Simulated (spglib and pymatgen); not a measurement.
# BaSi3Pd in I4mm

Space group I4mm (No. 107); a = b = 4.430 Å, c = 10.239 Å, α = β = γ = 90.00°

| atom | site | symmetry | x | y | z |
|---|---|---|---|---|---|
| Ba | 2a | 4mm | 0.0000 | 0.0000 | 0.6155 |
| Si | 2a | 4mm | 0.0000 | 0.0000 | 0.0006 |
| Si | 4b | 2mm. | 0.0000 | 0.5000 | 0.3692 |
| Pd | 2a | 4mm | 0.0000 | 0.0000 | 0.2623 |

In the conventional cell, repeated periodically, the Si atom at (0.0000, 0.5000, 0.3692) of the first cell is removed; no atom relaxes.

### Question
Which space group has the crystal after this change?

### Answer
Orthorhombic, point group mm2 (order 4, from 8), Pearson symbol oP9. Sites in one of the equivalent settings:

Space group Pmm2 (No. 25); a = b = 4.4302 Å, c = 10.2390 Å, α = β = γ = 90.00°

```csv
atom,site,symmetry,x,y,z
Ba,1d,mm2,0.5000,0.5000,0.1155
Si,1a,mm2,0.0000,0.0000,0.0006
Si,1c,mm2,0.5000,0.0000,0.3692
Pd,1a,mm2,0.0000,0.0000,0.2623
Ba,1a,mm2,0.0000,0.0000,0.6155
Si,1d,mm2,0.5000,0.5000,0.5006
Si,1b,mm2,0.0000,0.5000,0.8692
Si,1c,mm2,0.5000,0.0000,0.8692
Pd,1d,mm2,0.5000,0.5000,0.7623
```

The structure is the DFT-relaxed one (GGA, GGA+U or r2SCAN) of Materials Project entry mp-1070137. (spglib and pymatgen; tolerance 0.01 Å.)
